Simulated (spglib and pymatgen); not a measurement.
An unreduced description of a crystal follows.

```yaml
crystal:
  lattice:
    - [7.88233, 3.87831, -11.72569]
    - [-7.88233, 0.00000, 0.00000]
    - [7.88233, 0.00000, 11.72569]
  atoms:
    - { symbol: H, position: [0.28304, 0.60939, 0.97007] }
    - { symbol: H, position: [0.48778, 0.51932, 0.53862] }
    - { symbol: H, position: [0.07830, 0.84780, 0.77658] }
    - { symbol: H, position: [0.98778, 0.87726, 0.18606] }
    - { symbol: H, position: [0.48778, 0.66676, 0.18606] }
    - { symbol: H, position: [0.28304, 0.48857, 0.23220] }
    - { symbol: H, position: [0.07830, 0.70036, 0.12914] }
    - { symbol: H, position: [0.78304, 0.08905, 0.08300] }
    - { symbol: H, position: [0.57830, 0.91086, 0.12914] }
    - { symbol: H, position: [0.78304, 0.09317, 0.97007] }
    - { symbol: H, position: [0.78304, 0.96823, 0.34513] }
    - { symbol: H, position: [0.28304, 0.83937, 0.08300] }
    - { symbol: H, position: [0.98778, 0.72982, 0.53862] }
    - { symbol: H, position: [0.57830, 0.05830, 0.77658] }
    - { symbol: H, position: [0.78304, 0.73825, 0.23220] }
    - { symbol: H, position: [0.28304, 0.48445, 0.34513] }
    - { symbol: Li, position: [0.28304, 0.89976, 0.40510] }
    - { symbol: Li, position: [0.78304, 0.67286, 0.40510] }
    - { symbol: Li, position: [0.78304, 0.67786, 0.91010] }
    - { symbol: Li, position: [0.28304, 0.90476, 0.91010] }
    - { symbol: N, position: [0.28304, 0.75966, 0.99516] }
    - { symbol: N, position: [0.28304, 0.58454, 0.32004] }
    - { symbol: N, position: [0.78304, 0.56718, 0.01966] }
    - { symbol: N, position: [0.28304, 0.01044, 0.29554] }
    - { symbol: N, position: [0.78304, 0.99308, 0.99516] }
    - { symbol: N, position: [0.78304, 0.81796, 0.32004] }
    - { symbol: N, position: [0.28304, 0.23456, 0.01966] }
    - { symbol: N, position: [0.78304, 0.34306, 0.29554] }
    - { symbol: Rb, position: [0.28304, 0.90475, 0.64903] }
    - { symbol: Rb, position: [0.28304, 0.42189, 0.66617] }
    - { symbol: Rb, position: [0.78304, 0.67287, 0.66617] }
    - { symbol: Rb, position: [0.78304, 0.15573, 0.64903] }
```

Task: What is the symmetry of this crystal? Give space group, standard cell and sites.

Result: Orthorhombic, point group mmm, Pearson symbol oP32; the primitive cell holds 32 atoms. Sites, in one of the equivalent choices of origin:

Space group Pnma (No. 62); a = 7.882 Å, b = 3.878 Å, c = 11.726 Å, α = 90.00°, β = 90.00°, γ = 90.00°

```json
[
 {"atom": "Rb", "site": "4c", "symmetry": ".m.", "x": "0.1255", "y": "0.2500", "z": "0.7414"},
 {"atom": "Li", "site": "4c", "symmetry": ".m.", "x": "0.3865", "y": "0.2500", "z": "0.0025"},
 {"atom": "H", "site": "4c", "symmetry": ".m.", "x": "0.1248", "y": "0.2500", "z": "0.3246"},
 {"atom": "H", "site": "4c", "symmetry": ".m.", "x": "0.2419", "y": "0.2500", "z": "0.4375"},
 {"atom": "H", "site": "8d", "symmetry": "1", "x": "0.1052", "y": "0.0453", "z": "0.0737"},
 {"atom": "N", "site": "4c", "symmetry": ".m.", "x": "0.1167", "y": "0.2500", "z": "0.4124"},
 {"atom": "N", "site": "4c", "symmetry": ".m.", "x": "0.1663", "y": "0.2500", "z": "0.1121"}
]
```

Structure: Materials Project mp-510073, relaxed with DFT. Analysis: spglib and pymatgen, 0.01 Å.
